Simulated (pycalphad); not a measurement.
Computed with pycalphad from the COST 507 light-alloy database (1999), at 1 atm. The data set is of 1999 and partly superseded. Amounts are mole fractions of atoms.

Question: Give the equilibrium state of Mg-1.921Cu-40.32Zn (wt.%) at 427 °C.

Answer: 
```
T = 700.00 K, P = 101325 Pa, N = 1 mol of atoms
G = -33706 J/mol, H = 13451 J/mol, S = 67.37 J/(mol K)  (SER reference)
chemical potentials (J/mol): Mg -28124, Cu -73608, Zn -53257
phase             fraction      x(Mg)      x(Cu)      x(Zn)
LIQUID              0.9158     0.7683     0.0109     0.2208
HCP_A3              0.0842     0.9786   1.33e-05     0.0213
```

Question: Give the equilibrium state of Mg-1.921Cu-40.32Zn (wt.%) at 77 °C.

Answer: hcp, fraction 0.592, with <0.01 Cu, 0.76 Zn wt.%; MGZN, fraction 0.408, with 3.4 Cu, 71.0 Zn wt.%.

Database names, with the compositions (at.%) that they take in these runs: MGZN: Zn 49 Mg 48 Cu 2. HCP_A3 is hcp.
